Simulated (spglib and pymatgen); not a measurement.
TmTe2 in P4/nmm

Space group P4/nmm, origin choice 1 (No. 129); a = b = 4.426 Å, c = 8.783 Å, α = β = γ = 90.00°

```json
[
 {"atom": "Tm", "site": "2c", "symmetry": "4mm", "x": "0.5000", "y": "0.0000", "z": "0.2709"},
 {"atom": "Te", "site": "2a", "symmetry": "-4m2", "x": "0.0000", "y": "0.0000", "z": "0.0000"},
 {"atom": "Te", "site": "2c", "symmetry": "4mm", "x": "0.0000", "y": "0.5000", "z": "0.3721"}
]
```

**Question.** Do the factor-group analysis of the Γ-point phonons.

**Answer.** Point group 4/mmm, 6 atoms in the primitive cell, 18 modes. Γ = 2A1g + B1g + 3Eg + 3A2u + 3Eu. Acoustic: A2u + Eu. IR active: 2A2u + 2Eu. Raman active: 2A1g + B1g + 3Eg. Silent: none. (Labels as in phonopy's character tables, standard setting.)

Structure: Materials Project mp-1072729, relaxed with DFT. Worked out with spglib and pymatgen to 0.01 Å.
